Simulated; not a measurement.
**Converging the k-point mesh: NaF (I4mm, 2 atoms in the cell)**

```yaml
crystal:
  lattice:
    - [0.00000, 2.32194, 2.32194]
    - [2.32194, 0.00000, 2.32194]
    - [2.32194, 2.32194, 0.00000]
  atoms:
    - { symbol: Na, position: [0.01077, 0.01077, 0.98923] }
    - { symbol: F, position: [0.50000, 0.50000, 0.50000] }
```

Computed with PBE (plane waves, PAW).

Base settings: basis.ecutwfc = 420 eV; kpoints.mp_grid.grid = 9 9 9; hamiltonian.xc = pbe; hamiltonian.pseudopotentials = {kind: paw} (the program's default PAW files); scf.occupations.method = fermi_dirac; scf.occupations.width = 0.01 eV.

The second cell is the first with its lattice scaled by 0.98.

Only quantities that move along the ladder and can be compared are tabulated.

The count of work is k-points × plane waves × bands × iterations; it is no time. 

The starting cell has typed, rounded lattice constants, without a prior relaxation at this level. Its lattice was rescaled by up to half a per cent. One atom was moved a little off its site on purpose. The program's pressure includes its estimate of the finite-basis (Pulay) stress.

```csv
kpoints.mp_grid.grid,free energy less the last step's (meV/atom),energy of the compressed cell less the first (meV/atom),pressure (GPa),gap on the mesh (eV),count of work / last
2 2 2,62.87,21.64,3.06,6.183,0.0030
3 3 3,2.58,17.27,1.93,6.275,0.0045
4 4 4,0.40,16.24,1.87,6.281,0.0098
5 5 5,-0.03,16.67,1.86,6.282,0.014
6 6 6,0.10,16.53,1.86,6.282,0.023
7 7 7,-0.02,16.62,1.86,6.282,0.030
8 8 8,0.01,16.54,1.86,6.282,0.044
9 9 9,-0.03,16.56,1.86,6.282,0.056
10 10 10,0.00,16.57,1.86,6.282,0.077
11 11 11,-0.02,16.55,1.86,6.282,0.095
12 12 12,0.02,16.52,1.86,6.282,0.12
13 13 13,0.01,16.55,1.86,6.282,0.15
14 14 14,0.00,16.56,1.86,6.282,0.18
16 16 16,0.01,16.54,1.86,6.282,0.26
17 17 17,-0.02,16.58,1.86,6.282,0.30
19 19 19,0.00,16.55,1.86,6.282,0.41
21 21 21,0.00,16.55,1.86,6.282,0.55
24 24 24,0.00,16.56,1.86,6.282,0.80
26 26 26,0.00,16.55,1.86,6.282,1.0
```

Coarsest kpoints.mp_grid.grid that holds the pressure within 1 GPa of the last step, with all finer ones: 3 3 3, at 0.0045 of the last step's count of work; the step before is off by 1.2 GPa.

Coarsest kpoints.mp_grid.grid that holds the energy of the compressed cell less the first within 0.5 meV/atom of the last step, with all finer ones: 4 4 4, at 0.0098 of the last step's count of work; the step before is off by 0.72 meV/atom.

The energy difference between the two cells stays within 1 meV/atom of the last step's from 3 3 3 on, the total only from 4 4 4 on: much of the error is common to both cells and cancels.

Keys are those of the program.
